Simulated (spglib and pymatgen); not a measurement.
**Ce$_{4}$As$_{3}$ in I-43d**

Space group I-43d (No. 220); a = b = c = 9.112 Å, α = β = γ = 90.00°

```
atom  site  symmetry       x       y       z
----  ----  --------  ------  ------  ------
Ce     16c       .3.  0.0680  0.0680  0.0680
As     12a      -4..  0.0000  0.2500  0.3750
```

Task: List all atoms of the conventional cell.

Result: 28 atoms, in fractional coordinates:

| atom | x | y | z |
|---|---|---|---|
| Ce | 0.0680 | 0.0680 | 0.0680 |
| Ce | 0.0680 | 0.9320 | 0.4320 |
| Ce | 0.1820 | 0.3180 | 0.6820 |
| Ce | 0.1820 | 0.6820 | 0.8180 |
| Ce | 0.3180 | 0.3180 | 0.3180 |
| Ce | 0.3180 | 0.6820 | 0.1820 |
| Ce | 0.4320 | 0.0680 | 0.9320 |
| Ce | 0.4320 | 0.9320 | 0.5680 |
| Ce | 0.5680 | 0.4320 | 0.9320 |
| Ce | 0.5680 | 0.5680 | 0.5680 |
| Ce | 0.6820 | 0.1820 | 0.3180 |
| Ce | 0.6820 | 0.8180 | 0.1820 |
| Ce | 0.8180 | 0.1820 | 0.6820 |
| Ce | 0.8180 | 0.8180 | 0.8180 |
| Ce | 0.9320 | 0.4320 | 0.0680 |
| Ce | 0.9320 | 0.5680 | 0.4320 |
| As | 0.0000 | 0.2500 | 0.3750 |
| As | 0.0000 | 0.7500 | 0.1250 |
| As | 0.1250 | 0.0000 | 0.7500 |
| As | 0.2500 | 0.3750 | 0.0000 |
| As | 0.2500 | 0.6250 | 0.5000 |
| As | 0.3750 | 0.0000 | 0.2500 |
| As | 0.5000 | 0.2500 | 0.6250 |
| As | 0.5000 | 0.7500 | 0.8750 |
| As | 0.6250 | 0.5000 | 0.2500 |
| As | 0.7500 | 0.1250 | 0.0000 |
| As | 0.7500 | 0.8750 | 0.5000 |
| As | 0.8750 | 0.5000 | 0.7500 |

Coordinates from mp-21011 of the Materials Project (computed, not measured). Worked out with spglib and pymatgen to 0.01 Å.
